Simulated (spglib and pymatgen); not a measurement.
**SiNi6Ge in P4/mmm**

Space group P4/mmm (No. 123); a = 3.5005 Å, b = 3.5005 Å, c = 6.9890 Å, α = 90.00°, β = 90.00°, γ = 90.00°

```tsv
atom	site	symmetry	x	y	z
Si	1b	4/mmm	0.0000	0.0000	0.5000
Ni	1c	4/mmm	0.5000	0.5000	0.0000
Ni	1d	4/mmm	0.5000	0.5000	0.5000
Ni	4i	2mm.	0.0000	0.5000	0.2568
Ge	1a	4/mmm	0.0000	0.0000	0.0000
```

The cell is strained by -3 % along [111]; perpendicular directions and fractional coordinates are kept.

Which space group has the crystal after this change?

Monoclinic, point group 2/m (order 4, from 16), Pearson symbol mS16. Sites in one of the equivalent settings:

Space group C2/m (No. 12); a = 4.9013 Å, b = 4.9504 Å, c = 6.8501 Å, α = 90.00°, β = 91.65°, γ = 90.00°

```json
[
 {"atom": "Si", "site": "2c", "symmetry": "2/m", "x": "0.5000", "y": "0.5000", "z": "0.5000"},
 {"atom": "Ni", "site": "2b", "symmetry": "2/m", "x": "0.0000", "y": "0.5000", "z": "0.0000"},
 {"atom": "Ni", "site": "2d", "symmetry": "2/m", "x": "0.0000", "y": "0.5000", "z": "0.5000"},
 {"atom": "Ni", "site": "8j", "symmetry": "1", "x": "0.2500", "y": "0.2500", "z": "0.2568"},
 {"atom": "Ge", "site": "2a", "symmetry": "2/m", "x": "0.0000", "y": "0.0000", "z": "0.0000"}
]
```

Structure: Materials Project mp-1219193, relaxed with DFT. Analysis: spglib and pymatgen, 0.01 Å.
